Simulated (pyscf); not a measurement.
Thermochemistry of product channels of H₃C–C≡N (SMILES CC#N) + H• (SMILES [H]) on the doublet surface, in eV, from ωB97M-D3(BJ)/def2-TZVP energies (ideal gas, 1 atm, RRHO with modes under 100 cm⁻¹ raised to 100, one conformer, R ln 2 for rigid chiral ones). Structures and frequencies: ωB97X-D3(BJ)/def2-SVP in PySCF.

```csv
products,ΔE,ΔH(298 K),ΔG(600 K),ΔG(1200 K)
H₃C–C•=NH (SMILES C[C]=N),-0.73,-0.53,+0.03,[?]
•H₂C–C≡N (SMILES [CH2]C#N) + H₂ (SMILES [H][H]),[?],-0.31,-0.46,-0.62
H₃C–CH=N• (SMILES CC=[N]),-1.20,-0.99,-0.42,+0.21
•H₂C–CH=NH (SMILES [CH2]C=N),[?],-0.86,-0.24,+0.42
```

Task: What belongs in the gaps?

Result: 
- H₃C–C•=NH (SMILES C[C]=N), ΔG(1200 K): +0.63
- •H₂C–C≡N (SMILES [CH2]C#N) + H₂ (SMILES [H][H]), ΔE: -0.22
- •H₂C–CH=NH (SMILES [CH2]C=N), ΔE: -1.06

The channel to H₃C–C•=NH turns unfavourable between 298 and 1200 K (ΔG from -0.26 eV to +0.63 eV). The channel to H₃C–CH=N• turns unfavourable between 298 and 1200 K (ΔG from -0.72 eV to +0.21 eV). The channel to •H₂C–CH=NH turns unfavourable between 298 and 1200 K (ΔG from -0.56 eV to +0.42 eV).

These are energies of the channels, which say nothing of barriers.
